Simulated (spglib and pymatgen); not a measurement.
Space group P-1 (No. 2); a = 6.2259 Å, b = 6.7161 Å, c = 9.1421 Å, α = 108.79°, β = 90.82°, γ = 116.17°

| atom | site | symmetry | x | y | z |
|---|---|---|---|---|---|
| Mo | 2i | 1 | 0.8969 | 0.2871 | 0.2845 |
| Cl | 2i | 1 | 0.2451 | 0.6899 | 0.4554 |
| Cl | 2i | 1 | 0.1221 | 0.1354 | 0.3572 |
| Cl | 2i | 1 | 0.4296 | 0.0725 | 0.8397 |
| Cl | 2i | 1 | 0.0574 | 0.3070 | 0.0663 |
| Cl | 2i | 1 | 0.7027 | 0.4962 | 0.2635 |

**Question.** Expand the sites to the full conventional cell.

**Answer.** 12 atoms, in fractional coordinates:

```json
[
 {"atom": "Mo", "x": "0.1031", "y": "0.7129", "z": "0.7155"},
 {"atom": "Mo", "x": "0.8969", "y": "0.2871", "z": "0.2845"},
 {"atom": "Cl", "x": "0.2451", "y": "0.6899", "z": "0.4554"},
 {"atom": "Cl", "x": "0.7549", "y": "0.3101", "z": "0.5446"},
 {"atom": "Cl", "x": "0.1221", "y": "0.1354", "z": "0.3572"},
 {"atom": "Cl", "x": "0.8779", "y": "0.8646", "z": "0.6428"},
 {"atom": "Cl", "x": "0.4296", "y": "0.0725", "z": "0.8397"},
 {"atom": "Cl", "x": "0.5704", "y": "0.9275", "z": "0.1603"},
 {"atom": "Cl", "x": "0.0574", "y": "0.3070", "z": "0.0663"},
 {"atom": "Cl", "x": "0.9426", "y": "0.6930", "z": "0.9337"},
 {"atom": "Cl", "x": "0.2973", "y": "0.5038", "z": "0.7365"},
 {"atom": "Cl", "x": "0.7027", "y": "0.4962", "z": "0.2635"}
]
```

Coordinates from mp-569436 of the Materials Project (computed, not measured). (spglib and pymatgen; tolerance 0.01 Å.)
